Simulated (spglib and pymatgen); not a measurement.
## Ca2TaMoO6: a form to analyse

Data:

```
CELL_PARAMETERS angstrom
      5.57452     0.00000     0.00000
      0.00000     7.95892     0.00000
     -0.03722     0.00000     5.75177
ATOMIC_POSITIONS crystal
  Ca 0.99020 0.75000 0.95620
  Ca 0.00980 0.25000 0.04380
  Ca 0.50960 0.75000 0.43790
  Ca 0.49040 0.25000 0.56210
  Ta 0.00000 0.00000 0.50000
  Ta 0.00000 0.50000 0.50000
  Mo 0.50000 0.00000 0.00000
  Mo 0.50000 0.50000 0.00000
  O  0.18680 0.44760 0.78580
  O  0.81320 0.55240 0.21420
  O  0.81320 0.94760 0.21420
  O  0.18680 0.05240 0.78580
  O  0.71040 0.54970 0.68830
  O  0.28960 0.45030 0.31170
  O  0.28960 0.04970 0.31170
  O  0.71040 0.95030 0.68830
  O  0.90700 0.25000 0.46690
  O  0.09300 0.75000 0.53310
  O  0.38200 0.75000 0.04830
  O  0.61800 0.25000 0.95170
```

### Question
Find the space group, the conventional cell and the occupied Wyckoff positions.

### Answer
Monoclinic, point group 2/m, Pearson symbol mP20; the primitive cell holds 20 atoms. Sites, in one of the equivalent choices of origin:

Space group P2₁/m (No. 11); a = 5.5745 Å, b = 7.9589 Å, c = 5.7519 Å, α = γ = 90.00°, β = 90.37°

| atom | site | symmetry | x | y | z |
|---|---|---|---|---|---|
| Ca | 2e | m | 0.0098 | 0.2500 | 0.0438 |
| Ca | 2e | m | 0.4904 | 0.2500 | 0.5621 |
| Ta | 2c | -1 | 0.0000 | 0.0000 | 0.5000 |
| Mo | 2b | -1 | 0.5000 | 0.0000 | 0.0000 |
| O | 4f | 1 | 0.1868 | 0.0524 | 0.7858 |
| O | 4f | 1 | 0.2896 | 0.0497 | 0.3117 |
| O | 2e | m | 0.0930 | 0.7500 | 0.5331 |
| O | 2e | m | 0.3820 | 0.7500 | 0.0483 |

Structure: Materials Project mp-1366540, relaxed with DFT. By spglib and pymatgen, symprec 0.01 Å.
